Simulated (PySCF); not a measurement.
Gas-phase reaction: 3 SnBr₄ + SnCl₄ ⇌ 4 SnBr₂ + 4 BrCl

Energies from PySCF (xtb for GFN2), thermal terms from the rigid-rotor harmonic-oscillator model, ideal gas at 1 bar. † marks an energy on the PBE0/def2-TZVP geometry and frequencies; other levels use their own. CCSD(T) freezes the core. All species are closed-shell singlets. B3LYP is the form with VWN-RPA correlation. Sn: scalar-relativistic def2 core potential, no spin-orbit coupling. Br: all electrons, no relativistic terms. CCSD(T) isn't extrapolated to the basis-set limit. The harmonic model lacks anharmonicity and excited electronic states, which grow with temperature; levels with a mode under 35 cm⁻¹ are left out. Soft modes under 120 cm⁻¹ make the harmonic entropy rough for SnBr₄, SnCl₄, SnBr₂.

ΔH° and ΔS° at 298 K: B3LYP/def2-TZVP† 858 kJ, 663 J/K; BLYP/def2-TZVP† 741 kJ, 663 J/K; CCSD(T)/def2-SVP† 1112 kJ, 663 J/K; GFN2-xTB 199 kJ, 596 J/K.

### Question
With the heat capacities included, give log10 K (1 bar) at 600, 1200, 1600, 1800, 2500 K from B3LYP/def2-TZVP†, BLYP/def2-TZVP†, CCSD(T)/def2-SVP†, GFN2-xTB.

### Answer
| T (K) | B3LYP/def2-TZVP† | BLYP/def2-TZVP† | CCSD(T)/def2-SVP† | GFN2-xTB |
|---|---|---|---|---|
| 600 | -40.5 | -30.4 | -62.7 | 13.3 |
| 1200 | -4.3 | 0.8 | -15.4 | 20.8 |
| 1600 | 4.5 | 8.3 | -3.8 | 22.4 |
| 1800 | 7.3 | 10.7 | -0.1 | 22.8 |
| 2500 | 13.6 | 16.0 | 8.3 | 23.7 |
